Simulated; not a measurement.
## Unnamed-code run on CsZn₄P₃ (P4mm, 8 atoms in the cell): self-consistent single point

Method: PBEsol, default PAW files made with PBE (plane waves; the unnamed code).

This input was run:

Input for a build of the unnamed code from before 0.2:
```yaml
# CsZn4P3
crystal:
  lattice:
    - [4.07464200, 0.00000000, 0.00000000]
    - [0.00000000, 4.07464200, 0.00000000]
    - [0.00000000, 0.00000000, 10.48461200]
  atoms:
    - { symbol: Cs, position: [0.00000000, 0.00000000, 0.50476900] }
    - { symbol: Zn, position: [0.50000000, 0.00000000, 0.84844000] }
    - { symbol: Zn, position: [0.50000000, 0.00000000, 0.15156000] }
    - { symbol: Zn, position: [0.00000000, 0.50000000, 0.84844000] }
    - { symbol: Zn, position: [0.00000000, 0.50000000, 0.15156000] }
    - { symbol: P, position: [0.50000000, 0.50000000, 0.72670000] }
    - { symbol: P, position: [0.50000000, 0.50000000, 0.27330000] }
    - { symbol: P, position: [0.00000000, 0.00000000, 0.00000000] }
basis:
  ecutwfc: 30.9 Ry
kpoints:
  mp_grid: { grid: [6, 6, 3] }
hamiltonian:
  xc: pbesol
  pseudopotentials: { kind: paw }
scf:
  occupations: { method: fermi_dirac, width: 0.01 Ry }
output:
  forces: true
  eigenvalues: true
  stress: true
```

Output, abridged:

```
WARN dft: RAYON_NUM_THREADS=1 ignored (pool sized by the plan → 1); use --threads N
scf.n_bands auto-derived: 45 (N_el = 72.0; filled up to band 36; 44 by the electrons, moments and atoms)
Pseudopotentials: kind: paw
Pseudopotential: Cs, paw, valence charge 9
Pseudopotential: Zn, paw, valence charge 12
Pseudopotential: P, paw, valence charge 5
Crystal: 8 atoms, lattice volume = 174.073 Å³
Basis set: ecut = 420.4159175005146 eV, 3387 PW (Γ), exchange–correlation on 60×60×144 points (8 copies of the dense FFT grid, shifted against one another)
Bands: 45, of which v1, the nominal top of the filled ones, is band 36 counted from 1 (35 counted from 0)
Symmetry: 8 space group operations
Space group: P4mm (ITA 99), of the structure as read, at distance tolerance 5.6e-5 Å
k-points: 20 of 108 (time reversal used)
PAW frozen core: Cs, regenerated for the run's functional, and the local potential with it
PAW frozen core: Zn, regenerated for the run's functional, and the local potential with it
PAW frozen core: P, regenerated for the run's functional, and the local potential with it
Initial density: superposition of atomic densities (neutral atoms: chi_scale 0, normalization atom), corrected by the library's trained network
Initial wavefunctions: pseudopotential atomic-orbital guess
Eigensolver: davidson
Functional: x = pbesol(κ = 0.804, μ = 0.12345679012345678), c = pbesol(β = 0.046)
SCF iter   1: F=—  HF=-20931.992649 eV  |F-HF|=—  |Δ(HF+E_count)|=         —  Δρ=4.63e-3  dr2=5.05e-2  ethr=1.77e-3  ⟨swp⟩=10.7  Hψ=4987  notcnv=0
all-band conjugate gradients solve this SCF's bands
preconditioner: auto → Resta (q_TF=auto, 2.355 Å⁻¹)
SCF iter   2: F=—  HF=-20931.980344 eV  |F-HF|=—  |Δ(HF+E_count)|=   1.23e-2  Δρ=1.91e-3  dr2=1.21e-2  ethr=7.01e-5  ⟨swp⟩=2.2  Hψ=1767  notcnv=0
SCF iter   3: F=—  HF=-20931.978410 eV  |F-HF|=—  |Δ(HF+E_count)|=   1.93e-3  Δρ=1.53e-3  dr2=3.69e-3  ethr=1.68e-5  ⟨swp⟩=2.1  Hψ=1551  notcnv=0
SCF iter   4: F=—  HF=-20931.977182 eV  |F-HF|=—  |Δ(HF+E_count)|=   1.23e-3  Δρ=3.68e-4  dr2=4.37e-4  ethr=5.13e-6  ⟨swp⟩=2.0  Hψ=1451  notcnv=0
SCF iter   5: F=—  HF=-20931.977223 eV  |F-HF|=—  |Δ(HF+E_count)|=   4.10e-5  Δρ=1.75e-4  dr2=9.78e-5  ethr=6.06e-7  ⟨swp⟩=2.8  Hψ=1647  notcnv=0
SCF iter   6: F=—  HF=-20931.977219 eV  |F-HF|=—  |Δ(HF+E_count)|=   4.32e-6  Δρ=5.72e-5  dr2=1.29e-5  ethr=1.36e-7  ⟨swp⟩=2.0  Hψ=1479  notcnv=0
SCF iter   7: F=—  HF=-20931.977222 eV  |F-HF|=—  |Δ(HF+E_count)|=   2.90e-6  Δρ=1.44e-5  dr2=6.80e-7  ethr=1.79e-8  ⟨swp⟩=2.0  Hψ=1095  notcnv=0
SCF iter   8: F=—  HF=-20931.977222 eV  |F-HF|=—  |Δ(HF+E_count)|=   4.31e-7  Δρ=9.53e-6  dr2=1.48e-7  ethr=9.45e-10  ⟨swp⟩=2.0  Hψ=1638  notcnv=0
SCF iter   9: F=—  HF=-20931.977222 eV  |F-HF|=—  |Δ(HF+E_count)|=   2.43e-8  Δρ=8.63e-6  dr2=1.03e-7  ethr=1.39e-10  ⟨swp⟩=8.2  Hψ=4204  notcnv=0
SCF iter  10: F=-20931.977222 eV  HF=-20931.977222 eV  |F-HF|=4.33e-10  |Δ(HF+E_count)|=   3.96e-8  Δρ=1.14e-6  dr2=4.24e-9  ethr=1.39e-10  ⟨swp⟩=4.0  Hψ=2995  notcnv=0
SCF 1 converged in 10 iterations: F = -20931.977222 eV  dr2 = 4.24e-9
SCF converged after 10 iterations
Free energy (F): -20931.977222 eV
Harris-Foulkes:  -20931.977222 eV  (|F-HF|=4.33e-10)
Internal energy: -20931.949248 eV  (E = F + TS)
E sigma→0 (E₀):  -20931.963235 eV
Entropy (-TS):   -0.027974 eV (-3.497 meV/atom)
Fermi energy:    7.652809 eV
--- Per-component energies (eV) ---
  E_band       = 37.548351
  E_kinetic    = 876.164738
  E_local      = -10478.929891  (includes V_loc(G=0)·N_el)
  E_nonlocal   = 2589.294748
  E_hartree    = 4595.889028
  E_xc         = -899.450911
  E_vxc        = -519.586670  (∫ρ·V_xc dr)
  E_paw        = -13804.672046  (= ΣΔE_a)
  E_vpaw       = -1621.169556  (= ΣTr[D̂ρ^β])
  E_aug_tail   = -0.001484  (compensation charges beyond the density's cutoff)
  E_ewald      = -3813.715298
  E_core_change = 3.471868  (= ΣΔE_core)
  E_smearing   = -0.027974  (= −TS)
  E_closure    = 0.000000  (closes the sum)
  Σ components = -20931.977222   (vs F -20931.977222, Δ=0.00e0)
--- Forces (eV/Å), atoms counted from 1 ---
  atom   1  Cs     0.00000000     0.00000000    -0.06476887
  atom   2  Zn    -0.00000000     0.00000000     0.13854450
  atom   3  Zn     0.00000000     0.00000000    -0.08904065
  atom   4  Zn    -0.00000000     0.00000000     0.13854450
  atom   5  Zn     0.00000000     0.00000000    -0.08904065
  atom   6  P      0.00000000     0.00000000     0.05555358
  atom   7  P     -0.00000000     0.00000000    -0.05709705
  atom   8  P      0.00000000     0.00000000    -0.03269474
  max |Σ_I F_I| component: 6.06e-7 eV/Å
--- Stress (GPa, compression-positive) ---
       -2.062529       0.000000       0.000000
        0.000000      -2.062529       0.000000
        0.000000       0.000000      -2.517706
  P = ⅓ Tr σ = -2.2143 GPa (-22.143 kbar)
  The stress holds the Pulay correction. Without it, at fixed plane waves, as pw.x and ABINIT print it: P = -2.2689 GPa
--- Band table (eV; the first three rows and the last of 20) ---
  k-point 0: bands = ["-14.6268", "-4.6069", "-3.7875", "-2.9191", "-1.3961", "-1.0405", "-1.0405", "-0.4245", "-0.1234", "-0.0949", "-0.0949", "-0.0834", "-0.0015", "0.0975", "0.0975", "0.3084", "0.3527", "0.3527", "0.3581", "0.3674", "0.4643", [...]
  k-point 1: bands = ["-14.6268", "-4.6313", "-3.6907", "-3.0166", "-1.3817", "-1.0402", "-1.0402", "-0.4255", "-0.1234", "-0.0999", "-0.0999", "-0.0834", "0.0145", "0.1030", "0.1030", "0.1856", "0.3524", "0.3524", "0.3676", "0.4643", "0.4643", [...]
  k-point 2: bands = ["-14.6062", "-4.4383", "-3.6410", "-2.9312", "-1.3824", "-1.2887", "-1.0129", "-0.3408", "-0.1197", "-0.0926", "-0.0553", "-0.0237", "0.0373", "0.0873", "0.1247", "0.2083", "0.3182", "0.3353", "0.3513", "0.4436", "0.4700", [...]
  k-point 19: bands = ["-14.4645", "-3.0964", "-2.6206", "-2.5678", "-1.8528", "-1.8528", "-1.2606", "-0.2646", "-0.2646", "-0.1030", "-0.1030", "0.0557", "0.1880", "0.1880", "0.2582", "0.2582", "0.2977", "0.2977", "0.4513", "0.4606", "0.5109", [...]
```

The run converged in 10 iterations.

The starting cell comes from a database of computed structures (which also holds hypothetical and non-ambient phases and stackings), without a prior relaxation at this level. Its lattice was rescaled by up to half a per cent. One atom was moved a little off its site on purpose. The unnamed code's pressure includes its estimate of the finite-basis (Pulay) stress. A gap is left out here, as mesh or smearing make it unsure.
